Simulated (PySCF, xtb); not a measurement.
Ligand exchange on a metal centre used in film growth or etching (Ta F-CH3). Isolated molecules, 0 K electronic values unless said otherwise.

Quantity: redistribution energy (mixed species minus the weighted end members), in eV.

Level 1: TPSSh-D3(BJ)/def2-TZVP // PBE-D3(BJ)/def2-SVP (PySCF)
Level 2: B3LYP/6-31G* (LANL2DZ on Ta) // PBE-D3(BJ)/def2-SVP (PySCF)
Level 3: PBE/6-31G* (LANL2DZ on Ta) // PBE-D3(BJ)/def2-SVP (PySCF)
Level 4: GFN2-xTB (xtb)

```
species                                   level 2  level 3  level 4
----------------------------------------  -------  -------  -------
3 of 5 F replaced by CH3: [Ta(F)2(CH3)3]   -0.359   -0.333   -0.328
4 of 5 F replaced by CH3: [Ta(F)(CH3)4]    -0.202   -0.182   -0.049
1 of 5 F replaced by CH3: [Ta(F)4(CH3)]     -0.48    -0.45    -0.69
```

Question: What does level 1 give for each?

Answer: 
- 3 of 5 F replaced by CH3: [Ta(F)2(CH3)3]: -0.194
- 4 of 5 F replaced by CH3: [Ta(F)(CH3)4]: -0.114
- 1 of 5 F replaced by CH3: [Ta(F)4(CH3)]: -0.328
